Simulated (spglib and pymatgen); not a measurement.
## GdSi$_{2}$Rh$_{3}$ in P6/mmm

Space group P6/mmm (No. 191); a = 5.513 Å, b = 5.513 Å, c = 3.649 Å, α = 90.00°, β = 90.00°, γ = 120.00°

```tsv
atom	site	symmetry	x	y	z
Gd	1a	6/mmm	0.0000	0.0000	0.0000
Si	2c	-6m2	0.3333	0.6667	0.0000
Rh	3g	mmm	0.5000	0.5000	0.5000
```

### Question
Decompose the zone-centre vibrations into irreducible representations and say which are IR or Raman active.

### Answer
Point group 6/mmm, 6 atoms in the primitive cell, 18 modes. Γ = B1g + E2g + 3A2u + B1u + B2u + 4E1u + E2u. Acoustic: A2u + E1u. IR active: 2A2u + 3E1u. Raman active: E2g. Silent: B1g + B1u + B2u + E2u. (Labels as in phonopy's character tables, standard setting.)

Structure: Materials Project mp-622508, relaxed with DFT. Analysis: spglib and pymatgen, 0.01 Å.
